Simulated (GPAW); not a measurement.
Input and output of a self-consistent single point for Co (P-1, 2 atoms in the cell) (GPAW).

Method: PBE, GPAW PAW datasets PBE (gpaw-data 1.0.1) (plane waves; GPAW).

The change in words: atoms moved at random. Reference geometry:
```xyz
2
Lattice="1.2550 -2.1737 0.0000 1.2550 2.1737 0.0000 0.0000 0.0000 4.0700" Properties=species:S:1:pos:R:3 pbc="T T T"
Co     1.2550     0.7246     1.0175
Co     1.2550    -0.7246     3.0525
```
Moments meant for the start (each program seeds them in its own way; μB, in the order of the atoms Co Co): 2.0 2.0.

Reference input (self-consistent single point, DFT PBE, plane waves, GPAW PAW datasets PBE (gpaw-data 1.0.1)): spinpol = true; mode = pw; ecut = 800 eV; xc = PBE; kpts = 13 13 7; mesh shift (steps) = 0 0 0; occupations.name = fermi-dirac; occupations.width = 0.136 eV; nbands = -8; convergence.density = 1e-05 e/electron; symmetry.symmorphic = false; symmetry.tolerance = 0.0005. This run's input differs from it in these lines:

```diff
@@ -8,4 +8,4 @@
                     [0.000000, 0.000000, 4.070000]],
-              scaled_positions=[[0.333333, 0.666667, 0.250000],
-                                [0.666667, 0.333333, 0.750000]],
+              scaled_positions=[[0.333398, 0.639915, 0.243202],
+                                [0.666602, 0.360085, 0.756798]],
               pbc=True)
```

Output (repeated stretches shortened):

```
     iter     time        total  log10-change:  magmom
                         energy   eigst   dens
iter:   1 --:--:--   -16.426005                   +4.0063
iter:   2 --:--:--   -16.512647   -1.16  -1.71    +3.5444
iter:   3 --:--:--   -16.619474   -1.76  -1.72    +3.2179
iter:   4 --:--:--   -16.528928   -2.51  -1.75    +3.2028
iter:   5 --:--:--   -16.544258   -2.69  -2.01    +3.2194
iter:   6 --:--:--   -16.541839   -3.91  -2.33    +3.1993
iter:   7 --:--:--   -16.542168c  -3.69  -2.59    +3.2422
iter:   8 --:--:--   -16.542261c  -4.41  -3.29    +3.2377
iter:   9 --:--:--   -16.542295c  -5.14  -3.36    +3.2385
   [... lines left out ...]
iter:  11 --:--:--   -16.542304c  -6.30  -4.11    +3.2398
iter:  12 --:--:--   -16.542307c  -7.11  -4.26    +3.2400
iter:  13 --:--:--   -16.542309c  -7.46c -4.32    +3.2400
iter:  14 --:--:--   -16.542308c  -7.10  -4.53    +3.2401
iter:  15 --:--:--   -16.542308c  -7.84c -4.61    +3.2401
iter:  16 --:--:--   -16.542309c  -8.21c -4.68    +3.2401
iter:  17 --:--:--   -16.542309c  -7.93c -4.75    +3.2401
iter:  18 --:--:--   -16.542309c  -8.50c -4.79    +3.2401
iter:  19 --:--:--   -16.542310c  -9.18c -4.83    +3.2401
iter:  20 --:--:--   -16.542309c  -8.70c -4.90    +3.2401
iter:  21 --:--:--   -16.542309c  -9.42c -5.14c   +3.2401
Converged after 21 iterations.

Dipole moment: (-0.000000, -0.000000, -0.000000) |e|*Ang

Total magnetic moment: (0.000000, 0.000000, 3.240109)
Local magnetic moments:
   0 Co ( 0.000000,  0.000000,  1.695028)
   1 Co ( 0.000000,  0.000000,  1.695028)

Energy contributions relative to reference atoms: (reference = -75805.419811)

Kinetic:        +17.914354
Potential:      -14.722818
External:        +0.000000
XC:             -19.539549
Entropy (-ST):   -0.119809
Local:           -0.134391
SIC:             +0.000000
--------------------------
Free energy:    -16.602214
Extrapolated:   -16.542309

Spin contamination: 0.165751 electrons
Showing only first 2 kpts
                      Up                     Down
 Kpt  Band  Eigenvalues  Occupancy  Eigenvalues  Occupancy
  0     7      8.26647    1.00000     10.02393    0.91955
   [... lines left out ...]

Fermi level: 10.35526

No gap
No difference between direct/indirect transitions
Energy (eV): -16.542309

Forces in eV/Ang:
  0 Co    0.13318    0.27571    0.39236
  1 Co   -0.13318   -0.27571   -0.39236

Stress tensor:
     0.030188     0.008250    -0.002225
     0.008250     0.006599    -0.005031
    -0.002225    -0.005031     0.009843
Stress (GPa, Voigt): [ 4.8367  1.0573  1.577  -0.8061 -0.3565  1.3217]
```

The run converged in 21 iterations. GPAW prints stress with tension positive. Against the reference run the free energy rises by 15.4 meV/atom, the pressure goes from -3.37 to -2.49 GPa, the largest force goes from 0.000 to 0.498 eV/Å and the size of the net moment hardly changes (1.61 to 1.62 μB/atom).

The starting cell has typed, rounded lattice constants, without a prior relaxation at this level. For this run, on top of that: atoms moved at random. The magnetic order is the one reached from the typed start; others were not searched systematically.

Cost on one core of a shared machine: roughly 8 min.
